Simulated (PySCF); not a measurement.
Gas-phase reaction: GeF4 + 2 O + GeCl4 = 2 GeCl2 + 2 F2O

Energies from PySCF, thermal terms from the rigid-rotor harmonic-oscillator model, ideal gas at 1 bar. † marks an energy on the PBE0/def2-TZVP geometry and frequencies. CCSD(T) freezes the core. Open shells (unrestricted): O (multiplicity 3, electronic degeneracy 9); the rest are closed-shell singlets. Spin-orbit splitting is ignored; it lowers the true energy and changes the entropy of O. Ge: all electrons, no relativistic terms. CCSD(T) isn't extrapolated to the basis-set limit; its ΔH°(298 K) is 1024.5 kJ in def2-SVP and 1000.9 kJ in def2-TZVPP. The harmonic model lacks anharmonicity and excited electronic states, which grow with temperature; levels with a mode under 35 cm⁻¹ are left out.

ΔH° and ΔS° at 298 K: BLYP/def2-TZVP† 661 kJ, 107 J/K; CCSD(T)/def2-SVP† 1024 kJ, 107 J/K; CCSD(T)/def2-TZVPP† 1001 kJ, 107 J/K.

### Question
With the heat capacities included, give log10 K (1 bar) at 500, 600, 800, 1200, 2000 K from BLYP/def2-TZVP†, CCSD(T)/def2-SVP†, CCSD(T)/def2-TZVPP†.

### Answer
```
T (K)  BLYP/def2-TZVP†  CCSD(T)/def2-SVP†  CCSD(T)/def2-TZVPP†
-----  ---------------  -----------------  -------------------
500              -63.6             -101.6                -99.1
600              -52.2              -83.9                -81.8
800              -38.1              -61.9                -60.3
1200             -24.1              -40.0                -39.0
2000             -13.2              -22.7                -22.1
```
